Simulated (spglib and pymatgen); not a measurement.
## CeZnNi in P-62m

Space group P-62m (No. 189); a = 7.0083 Å, b = 7.0083 Å, c = 3.8218 Å, α = 90.00°, β = 90.00°, γ = 120.00°

| atom | site | symmetry | x | y | z |
|---|---|---|---|---|---|
| Ce | 3g | m2m | 0.5829 | 0.5829 | 0.5000 |
| Zn | 3f | m2m | 0.2327 | 0.2327 | 0.0000 |
| Ni | 2c | -6.. | 0.3333 | 0.6667 | 0.0000 |
| Ni | 1b | -62m | 0.0000 | 0.0000 | 0.5000 |

Generate every atomic position in the conventional cell.

9 atoms, in fractional coordinates:

| atom | x | y | z |
|---|---|---|---|
| Ce | 0.0000 | 0.4171 | 0.5000 |
| Ce | 0.4171 | 0.0000 | 0.5000 |
| Ce | 0.5829 | 0.5829 | 0.5000 |
| Zn | 0.0000 | 0.7673 | 0.0000 |
| Zn | 0.2327 | 0.2327 | 0.0000 |
| Zn | 0.7673 | 0.0000 | 0.0000 |
| Ni | 0.3333 | 0.6667 | 0.0000 |
| Ni | 0.6667 | 0.3333 | 0.0000 |
| Ni | 0.0000 | 0.0000 | 0.5000 |

The structure is the DFT-relaxed one (GGA, GGA+U or r2SCAN) of Materials Project entry mp-1079342. Analysis: spglib and pymatgen, 0.01 Å.
